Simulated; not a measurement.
# Amorphous SiCO: valence band and core levels, part 2 of 3

Wanted: XPS lines and valence band of amorphous SiCO, from a random start taken through short hot and cool dynamics.

DFT, PBEsol, plane-wave PAW, default files, scalar-relativistic.

So far. Step 5 (Dynamics at 300 K): Beyond half the shortest lattice vector, 3.8 Å, g(r) counts periodic images.

### Step 7. Valence states

The base run gives the projected DOS, from which the spectra are built.

The input, input.yaml:

```yaml
crystal:
  lattice:
    - [7.5090830355, 0.0, 0.0]
    - [0.0, 7.5090830355, 0.0]
    - [0.0, 0.0, 7.5090830355]
  atoms:
    - { symbol: Si, position: [1.2173552156, 0.8743612232, 1.045823373] }
    - { symbol: Si, position: [0.268906468, 0.5907094491, 0.3060257735] }
    - { symbol: Si, position: [0.9996725546, 0.3058049103, 0.8106405191] }
    - { symbol: Si, position: [0.5254295047, 1.0741519908, 0.2154931371] }
    - { symbol: Si, position: [0.2679958054, 0.9813051807, 0.7418191382] }
    - { symbol: Si, position: [0.4785344672, 0.7013486843, 0.5116982097] }
    - { symbol: Si, position: [0.6939595253, 0.4472433692, 0.3078272475] }
    - { symbol: Si, position: [0.2879783697, 0.3961180009, 0.9290231314] }
[... 18 atom lines left out ...]
    - { symbol: C, position: [0.8189962975, 1.0236749972, 0.5775781746] }
    - { symbol: C, position: [0.4769983659, 0.9527030125, 0.5693113887] }
    - { symbol: C, position: [0.6614327349, 0.9886613651, 0.6063460438] }
    - { symbol: C, position: [0.5139343473, 0.3263582978, 0.201815459] }
kpoints:
  mp_grid: { grid: [2, 2, 2] }
scf:
  occupations: { method: fermi_dirac, width: 0.03 }
  n_extra_bands: 23
hamiltonian:
  xc: pbesol
  pseudopotentials: { kind: paw }
output:
  forces: true
  stress: true
  efg: { contact_densities: true }
  dos:
    projected:
      site_lists:
        Si: [0, 1, 2, 3, 4, 5, 6, 7, 8, 9]
        O: [10, 11, 12, 13, 14, 15, 16, 17, 18, 19]
        C: [20, 21, 22, 23, 24, 25, 26, 27, 28, 29]
    de: 0.05
    e_range: [-30, 12]
    method: { smearing: { sigma: 0.15, scheme: gaussian } }
  write_density: true
  write_potential: true
  elf: true
  volumetric_format: npy
```

Run with:

```
$ dft run input.yaml --threads 3 --pin off --max-ram 8192MiB --backend cpu --events-out ev --progress --plain --runs-dir out
```

It took 13 s on 3 threads of Intel Xeon at 2.80GHz (Skylake/Cascade Lake), shared host; peak memory 1.1 GiB.

This step gave:

```
pressure                                       : 1.249 GPa
zero of energy                                 : Fermi level
share of occupied states in no projected shell : 0.0118 of the occupied states in the window
DOS at the Fermi level                         : 7.033 states/eV/cell
```

The DOS has structure finer than the step of the table below, so its rows give means over 2 eV, whole bins alone (the curve runs from -25.4 to 5.53 eV). Peaks (eV: height): total -21.3: 16.4, -7.4: 17.7, -4.8: 18.1, -4.0: 16.7; O 2p -7.4: 8.43, -5.7: 8.05, -4.8: 11.1, -4.0: 9.57; C 2p -7.4: 4.76, -4.0: 4.07, -1.4: 4.63, -0.1: 4.05; Si 3p 1.2: 2.79, 2.9: 4.83, 4.8: 4.64, 5.2: 4.03; Si 3s -21.2: 1.74, -11.0: 1.73, -9.9: 1.42, -9.3: 1.37.

The DOS by E, zero at the Fermi level; means over each step; values in states/eV/cell:

```csv
E (eV),total,O 2p,C 2p,Si 3p,Si 3s,C 2s,O 2s
-24,1.28,0.0855,0.0840,0.0645,0.0350,0.257,0.742
-22,5.56,0.135,0.425,0.533,0.499,0.220,3.71
-20,3.17,0.0662,0.0400,0.536,0.150,0.0149,2.34
-18,0,0,0,0,0,0,0
-16,3.02,0.104,0.358,0.407,0.258,1.74,0.125
-14,1.94,0.147,0.427,0.212,0.156,0.908,0.0713
-12,3.26,1.00,0.612,0.286,0.680,0.522,0.127
-10,6.47,1.97,1.71,0.723,1.29,0.540,0.180
-8,11.0,4.92,2.93,1.75,0.519,0.377,0.388
-6,11.6,6.28,2.49,1.70,0.342,0.304,0.289
-4,14.2,8.12,3.44,1.51,0.451,0.248,0.150
-2,7.56,1.96,3.20,1.68,0.366,0.133,0.0561
0,2.71,0.217,1.53,0.595,0.145,0.0449,0.0431
2,7.20,0.727,1.92,2.67,0.713,0.317,0.208
4,8.35,0.521,1.47,3.25,0.849,0.477,0.314
```

Sums over each group's atoms; a table of it gives point samples, which can step over narrow peaks. The DOS of the group by E, zero at the Fermi level; values in states/eV:

```csv
E (eV),O: O 2p,C: C 2p,Si: Si 3p,Si: Si 3s,C: C 2s,O: O 2s
-24,2.9e-5,1.9e-5,1.8e-5,9.1e-6,8.2e-5,2.1e-4
-23,0.144,0.554,0.292,0.178,0.619,3.05
-22,0.0879,0.341,0.293,0.440,0.385,2.64
-21,0.226,0.274,1.30,0.951,0.0947,6.63
-20,0.0323,0.00500,0.361,0.0321,0.00247,1.52
-19,0,0,0,0,0,0
-18,0,0,0,0,0,0
-17,0,0,0,0,0,0
-16,2.3e-5,8.9e-5,1.5e-4,1.0e-4,5.2e-4,3.7e-5
-15,0.275,0.956,0.958,0.479,3.86,0.272
-14,0,0,0,0,0,0
-13,0.226,0.561,0.139,0.206,0.737,0.0664
-12,2.21,0.924,0.443,0.895,0.923,0.293
-11,1.74,1.46,0.715,1.57,0.922,0.217
-10,2.00,1.93,0.781,1.35,0.706,0.151
-9,3.18,2.02,1.07,1.05,0.400,0.254
-8,4.13,2.65,1.76,0.457,0.421,0.308
-7,5.10,3.02,1.47,0.271,0.296,0.308
-6,6.87,2.77,2.02,0.412,0.334,0.341
-5,9.41,2.84,1.75,0.378,0.355,0.326
-4,9.03,3.82,1.62,0.520,0.252,0.166
-3,3.02,2.99,1.32,0.380,0.129,0.0477
-2,2.66,3.33,2.28,0.403,0.194,0.0769
-1,0.177,0.506,0.244,0.0446,0.00785,0.00857
0,0.451,3.73,1.44,0.283,0.107,0.103
1,0.644,2.01,1.61,0.417,0.153,0.128
2,0.612,1.04,1.55,0.536,0.152,0.111
3,0.830,2.06,4.25,1.15,0.606,0.324
4,0.386,1.08,2.68,0.606,0.397,0.236
5,0.613,1.40,3.81,1.10,0.583,0.540
```

Simulated valence spectra by photon energy, shown to 13 eV, since a deeper line would dwarf them at some energies; the 100 % can be that line's tail at the edge; this run's widths, added to any smearing of the DOS itself: Gaussian 0.45 eV, Lorentzian 0.1 eV plus 0.08 an eV of depth. The intensity by binding energy, zero at the Fermi level; values in % of the maximum within 13 eV:

```csv
binding energy (eV),21.2 eV,100 eV,1486.7 eV,2150 eV,5414.7 eV
-1.0,1.71,1.65,2.80,2.91,2.51
-0.5,2.89,2.43,4.05,4.20,3.62
0.0,16.6,10.1,17.9,18.7,16.4
0.5,11.1,7.40,12.2,12.7,11.0
1.0,16.8,12.0,17.3,17.7,14.9
1.5,42.6,29.6,41.7,42.4,35.5
2.0,51.9,42.1,55.4,55.5,45.2
2.5,53.9,44.8,57.0,57.3,47.4
3.0,63.2,54.5,59.4,58.5,46.6
3.5,87.8,82.2,77.9,74.9,56.5
4.0,97.7,94.3,89.6,86.0,64.3
4.5,99.3,98.0,95.0,91.0,67.3
5.0,95.0,96.9,99.6,96.0,71.4
5.5,82.7,85.5,94.3,91.7,69.5
6.0,75.3,76.3,89.9,88.4,68.3
6.5,66.5,65.3,81.4,80.7,63.4
7.0,69.5,67.6,87.3,86.9,68.6
7.5,72.6,71.1,97.5,97.9,78.7
8.0,59.3,58.7,89.6,92.0,78.0
8.5,48.9,49.1,86.5,91.6,83.0
9.0,42.1,43.0,89.4,97.3,93.1
9.5,35.4,36.7,89.9,100.0,99.5
10.0,30.3,32.5,87.1,97.7,98.8
10.5,24.8,29.0,83.2,93.8,95.7
11.0,18.0,25.8,79.3,89.6,91.3
11.5,-,22.2,69.2,77.8,78.3
12.0,-,21.2,64.3,71.7,70.8
12.5,-,17.5,54.7,60.7,59.1
```

Maxima picked by a test of local sharpness, so broad peaks and shoulders can be missing; peaks within 0.45 eV of a curve's cut are left out. Valence peaks, by row:

```csv
photon energy (eV),binding energy (eV),height (% of the maximum within 13 eV),main shell,its share (%)
21.2,7.35,73.88,O 2p,62.04
21.2,4.65,100,O 2p,72.1
21.2,2.25,54.48,C 2p,49.98
21.2,0.15,20.02,C 2p,81.43
100,21.1,34.56,O 2s,84.42
100,15.2,19.67,C 2s,60.3
100,7.35,72.23,O 2p,72.54
100,4.75,100,O 2p,82.47
100,2.25,45.74,O 2p,64.51
100,0.15,11.99,C 2p,42.88
1487,21.1,260.9,O 2s,90.67
1487,15.2,82.61,C 2s,56.52
1487,9.3,90.22,Si 3s,46.27
1487,7.45,97.72,O 2s,31.61
1487,4.9,100,O 2p,40.59
1487,2.25,58.74,Si 3s,30.38
1487,0.15,21.25,Si 3s,32.22
2150,21.1,289.1,O 2s,90.33
2150,15.2,89.16,C 2s,54.65
2150,9.5,100,Si 3s,54.67
2150,7.5,98.06,O 2s,34.51
2150,4.95,96.17,O 2p,32.5
2150,2.25,58.9,Si 3s,38.11
2150,0.15,22.21,Si 3s,38.77
5415,21.1,268,O 2s,89
5415,15.2,79.31,C 2s,49.46
5415,9.7,100,Si 3s,68.2
5415,7.55,78.9,O 2s,38.7
5415,5,71.43,Si 3s,36.32
5415,2.25,48.23,Si 3s,56.83
5415,0.15,19.56,Si 3s,53.77
```

The intensity has structure finer than the step of the table below, so its rows give means over 1 eV, whole bins alone (the curve runs from -25.4 to 1.43 eV). Peaks (eV: height): Si K-beta -20.9: 31.1, -7.5: 95.0, -2.1: 99.9; Si K-beta, E along x -20.7: 38.9, -7.5: 95.6; Si K-beta, E along y -20.9: 28.0, -15.2: 32.0, -7.4: 107, -2.3: 105; Si K-beta, E along z -21.2: 27.6, -5.6: 115, -2.0: 125; Si L2,3 -21.3: 36.8, -15.3: 29.7, -9.9: 100.0, -3.8: 47.3.

Shapes are the site's partial DOS without matrix elements, which overweights lines from ligand s bands. The intensity by emission energy less the core level's binding energy, zero at the Fermi level; means over each step; 7 of 13 lines; values in % of the unpolarised maximum:

```csv
emission energy less the core level's binding energy (eV),Si K-beta,"Si K-beta, E along x","Si K-beta, E along y","Si K-beta, E along z","Si L2,3",O K,"O K, E along x"
-24,6.99,7.22,6.23,7.54,6.67,0.903,0.849
-23,12.1,12.6,11.1,12.7,13.3,1.25,1.23
-22,21.1,23.1,19.4,20.9,26.7,1.44,1.61
-21,30.0,36.5,27.1,26.5,33.8,1.63,1.91
-20,23.2,31.1,20.7,17.8,17.7,1.19,1.35
-19,12.1,15.7,11.2,9.34,8.07,0.839,0.901
-18,8.08,9.51,8.21,6.53,5.81,0.828,0.849
-17,9.00,9.45,10.3,7.22,7.16,1.05,1.04
-16,17.0,16.6,21.5,13.1,17.2,1.79,1.71
-15,23.9,23.2,29.4,19.1,26.4,2.76,2.69
-14,16.1,16.0,18.1,14.3,18.9,3.41,2.97
-13,15.8,15.1,17.0,15.2,32.6,6.98,5.96
-12,21.2,19.1,23.4,21.2,59.3,13.1,12.7
-11,29.8,26.8,31.6,31.0,88.1,16.8,17.9
-10,41.4,41.2,39.8,43.4,98.6,22.9,24.2
-9,59.6,61.8,58.7,58.3,83.0,33.9,35.1
-8,84.5,87.1,90.1,76.3,48.3,50.5,54.5
-7,91.3,89.5,101,83.0,31.9,60.4,65.9
-6,93.1,82.3,90.5,107,34.2,71.8,71.5
-5,90.5,88.5,77.7,105,37.2,94.2,95.9
-4,83.9,89.0,74.0,88.7,43.5,91.8,94.6
-3,85.9,73.3,84.8,99.6,38.7,51.4,48.3
-2,94.5,68.2,96.0,119,35.8,29.5,16.5
-1,46.0,33.1,41.3,63.3,13.7,8.98,5.42
0,26.0,20.6,19.5,35.6,9.74,3.63,3.16
```

Sums over each group's atoms; left-over states aren't shared out by site. Site centres, by row:

```csv
group,element,shell,occupied states,centre of occupied part (eV),centre up to the window's top (eV)
Si,Si,3s,9.588,-10.55,-6.512
Si,Si,3p,19.26,-8.014,-3.065
O,O,2s,16.38,-19.17,-17.35
O,O,2p,49.71,-6.209,-5.665
C,C,2s,10.55,-12.98,-10.3
C,C,2p,32.62,-6.496,-4.456
```

Broadened DOS, unweighted empty DOS against E, zero at the Fermi level; read off at these points:

```csv
E (eV),"broadened DOS, unweighted empty DOS (states/eV/cell)"
-0.93,5.6e-5
-0.72,0.00246
-0.62,0.0119
-0.42,0.152
-0.33,0.402
-0.12,1.58
-0.03,2.37
0.07,3.01
0.17,3.28
0.38,2.84
0.47,2.54
0.68,2.71
0.88,4.01
0.97,4.91
1.18,6.42
1.27,6.70
1.48,6.29
1.68,5.47
1.77,5.18
1.98,5.04
2.08,5.31
2.27,6.77
2.38,7.73
2.58,9.22
2.77,10.00
2.88,10.2
3.08,9.82
3.17,9.41
3.38,8.68
3.58,8.18
3.67,7.91
3.88,7.24
3.98,6.93
4.17,6.75
4.38,7.37
4.47,7.96
4.67,9.38
4.78,9.92
4.97,10.3
```

Electrostatic potential energy in the ac plane at fractional y = 0.431, with atoms of Si and O and C within 0.2 Å of it. With pseudopotentials it is smooth inside the atoms' cores, unlike the true potential.

Ten even steps from '_' (-48 eV) to '@' (10 eV), each cell a mean:
```
@@@@%%%%==____..**%%@@@@@@@@@@@@@@@@@@@@@@
%%##****==____..++%%@@@@@@@@@@@@@@@@@@@@@@
##==--++**::..--**##%%@@@@@@@@@@@@@@@@%%%%
##++==**##******--::++%%@@@@@@@@@@@@@@%%##
####%%%%@@%%%%**..__::##@@@@@@@@@@@@@@%%##
%%%%@@@@@@@@@@##--..--%%@@@@@@@@@@@@@@%%%%
@@@@@@@@@@@@@@@@%%**%%@@@@@@@@@@@@@@@@@@@@
@@@@@@@@@@@@@@@@@@@@@@@@@@@@@@@@@@@@@@@@@@
@@@@@@@@@@@@@@@@@@@@@@@@@@@@@@@@@@@@@@@@@@
@@@@%%##%%@@@@@@@@@@@@@@@@@@@@@@@@@@@@@@@@
@@%%--::--%%@@@@@@@@@@@@@@@@@@@@@@@@@@@@@@
%%**..__::##@@@@@@@@@@@@%%%%####%%@@@@@@@@
%%##==::==%%@@@@@@@@@@@@##++----**%%@@@@@@
%%%%%%##%%%%%%@@@@@@@@%%**::____--##%%%%%%
@@@@@@@@%%%%%%%%@@@@@@%%**..____::######%%
@@@@@@@@@@%%%%####%%%%%%##--__..++##%%%%@@
@@@@@@@@@@@@##::..++####%%##****##%%@@@@@@
@@@@@@@@@@@@++____::##%%%%%%%%%%@@@@@@@@@@
@@@@@@@@@@%%**....==%%@@@@@@@@@@@@@@@@@@@@
@@@@@@@@%%%%##****%%@@@@@@@@@@@@@@@@@@@@@@
@@@@@@%%##==--++##%%@@@@@@@@@@@@@@@@@@@@@@
```
Columns run along a (7.5 Å; values clipped at the 3rd and 97th percentile), rows up along c (7.5 Å). Atoms in or near the plane, at fractional coordinates: Si at (0.69, 0.31), O at (0.43, 0.76), O at (0.16, 0.44), C at (0.38, 0.15).

Valence density in the ac plane at fractional y = 0.431, with atoms of Si and O and C within 0.2 Å of it. It is the smooth field of the valence electrons, not physical close to the nuclei.

Ten steps, logarithmic in the rise over the least value, from '0' (0.0 e/Å³) to '9' (6.9 e/Å³), each cell a mean:
```
244443333210000011111
466653234321000011222
578754356643100011123
577653468874200001123
455432469985210000113
233211368985210000012
111100246653100000011
111110123321000000000
112321001110000000000
235653100000000000001
357985210000111111111
468996310001222222222
457875311112333334333
445654222223332245544
323333333334442245554
211123455545543345543
110123566655443333332
000124567654432222221
000124566643221111110
001124566432110000000
112234454321000011110
```
Columns run along a (7.5 Å), rows up along c (7.5 Å). Atoms in or near the plane, at fractional coordinates: Si at (0.69, 0.31), O at (0.43, 0.76), O at (0.16, 0.44), C at (0.38, 0.15).

ELF in the ac plane at fractional y = 0.431, with atoms of Si and O and C within 0.2 Å of it. It is the smooth field of the valence electrons, not physical close to the nuclei.

Ten even steps from '_' (0.00) to '@' (0.92), each cell a mean:
```
==******==..--====::__________..--==::....
**%%%%%%**::..::====--..______..--==::..::
%%%%##%%##--::**%%%%##==________::::::..==
%%%%%%%%**--==%%%%##%%**::________....::==
**####**==..==%%##==####--__________..::==
======--..__==%%%%##%%##--__________..----
::....______--##@@%%##==..__________..----
______________--++++--..______________....
__..--++++::____....______________________
..==##@@@@##::____________________________
--**%%%%@@@@++__________..::::::::........
--####==##%%++..______::--======++==--::::
--++####%%##--..____..==++==----**##**++==
----++****==::......::****==::::##@@%%##++
==....::::::==++==--==##%%++----%%@@@@%%**
==..____..==####****++##@@%%----%%@@@@%%##
--..____--##%%**++####**%%@@**++##%%%%%%**
..____..--####--..##%%**####**====++++++--
______..==%%%%**==**##**++==--..........__
______..==%%@@@@%%##++--::..______________
..::--::--++%%@@%%++::..________..::..____
```
Columns run along a (7.5 Å), rows up along c (7.5 Å). Atoms in or near the plane, at fractional coordinates: Si at (0.69, 0.31), O at (0.43, 0.76), O at (0.16, 0.44), C at (0.38, 0.15).

The spectra weight each projected shell by its atomic cross section (Dirac–Hartree–Slater) and angular factor, for unpolarised light with the analyser at 54.7° from the beam. Broadening, on top of any smearing of the DOS itself: a Gaussian of 0.45 eV and a Lorentzian of 0.1 eV plus 0.08 times the binding energy (full widths), Fermi edge at 20 K. Curves are cut 10 eV under the photon energy, above any shell that the free atom's threshold puts out of reach, or at the lower edge of the window: 11.2 eV at 21.2 eV, 25.4 eV at 100 eV, 25.4 eV at 1486.7 eV, 25.4 eV at 2150 eV and 25.4 eV at 5414.7 eV. Dipole terms alone, which is rough above 3 keV; no background, satellites or final-state effects.

How the area divides among the shells (%):

```csv
shell,21.2 eV,100 eV,1486.7 eV,2150 eV,5414.7 eV
C 2s,0.9,7.6,11.5,11.2,10.1
C 2p,37.4,10.4,1.1,0.7,0.3
O 2s,0.0,16.8,52.6,54.1,55.1
O 2p,60.2,57.0,11.0,8.0,3.2
Si 3s,0.4,2.9,17.9,21.0,28.5
Si 3p,1.1,5.4,5.9,5.0,2.9
```

Cross sections used, in Mb an electron:

```csv
shell,21.2 eV,100 eV,1486.7 eV,2150 eV,5414.7 eV
C 2s,0.58,0.18,3.1e-4,1.1e-4,6.8e-6
C 2p,2.7,0.079,9.8e-6,2.3e-6,5.9e-8
O 2s,-,0.26,9.4e-4,3.5e-4,2.4e-5
O 2p,2.7,0.29,6.3e-5,1.6e-5,4.6e-7
Si 3s,0.13,0.076,5.3e-4,2.3e-4,2.1e-5
Si 3p,0.15,0.070,8.8e-5,2.7e-5,1.1e-6
```

The largest force component on a free atom is 0.033 eV/Å, a little over the usual target of 0.03 eV/Å. At the Fermi level the DOS is 7.03 states/eV a cell, and on the broadened curves C 2p holds 58 % of the total there.

(Part 2 of 3 ends here.)

[Logs are printed without paths, hosts, clocks, repeated set-up lines and the standing remarks that a program may print on its own settings, such as how far it seeks lower states.]

[Hosts, paths, dates, database ids (printed as entryN), source tags and the programs' standing remarks are cut or masked in the printed files.]

[Maps of the electrostatic potential energy from the program leave out the sawtooth potential of an applied field or a dipole correction, so their vacuum need not be flat; work functions include it.]
